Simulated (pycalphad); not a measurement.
Computed with pycalphad from the COST 507 light-alloy database (1999), at 1 atm. The data set is of 1999 and partly superseded. Phase fractions are per mole of atoms.

Task: Give the equilibrium state of Mn-0.3408Cr (wt.%) at 1127 °C.

Result: 
```
T = 1400.00 K, P = 101325 Pa, N = 1 mol of atoms
G = -79340 J/mol, H = 43951 J/mol, S = 88.07 J/(mol K)  (SER reference)
chemical potentials (J/mol): Mn -79202, Cr -117405
phase             fraction      x(Mn)      x(Cr)
BCC_A2              0.6946     0.9960     0.0040
FCC_A1              0.3054     0.9973     0.0027
```

FCC_A1 is fcc; BCC_A2 is bcc.
